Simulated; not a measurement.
System: Al vacancy in Ti2AlN (P6_3/mmc) (neutral cell). All values below come from PBE, PAW (plane waves to 420 eV).

Cell of 72 host sites held at the relaxed PBE lattice; a 2×2×1 k-point mesh through Γ; Fermi-Dirac width 0.10 eV, spin-restricted; finite-size errors left in. Energies are static. Forms of the defect that were not tried may lie lower.

Barriers: single points on a 3×3×2 k-point mesh shifted by half a step along c at the bands' geometries.

The step: a nearby Al atom hops onto the vacant site; the atom moves 2.91 Å along (-0.97, 0.00, 0.00) of the unit cell; the moving atom starts with neighbours Al at 2.95, Al at 2.96, 2 Al at 3.01, Al at 3.07; 2 Ti at 2.82, 2 Ti at 2.84, 2 Ti at 2.86 Å and ends with Al at 2.95, Al at 2.96, Al at 3.01, Al at 3.02, Al at 3.07; 2 Ti at 2.82, 2 Ti at 2.84, 2 Ti at 2.86 Å.

Problem. Predict the migration barrier of this step from PBE, PAW.

Solution. 0.70 eV, the same both ways. At the saddle the moving atom has neighbours Al at 2.56, Al at 2.82; 2 Ti at 2.64, 4 Ti at 3.02 Å. The saddle point's order was not checked, and it lies on a symmetry element of the cell, where a band can be held.
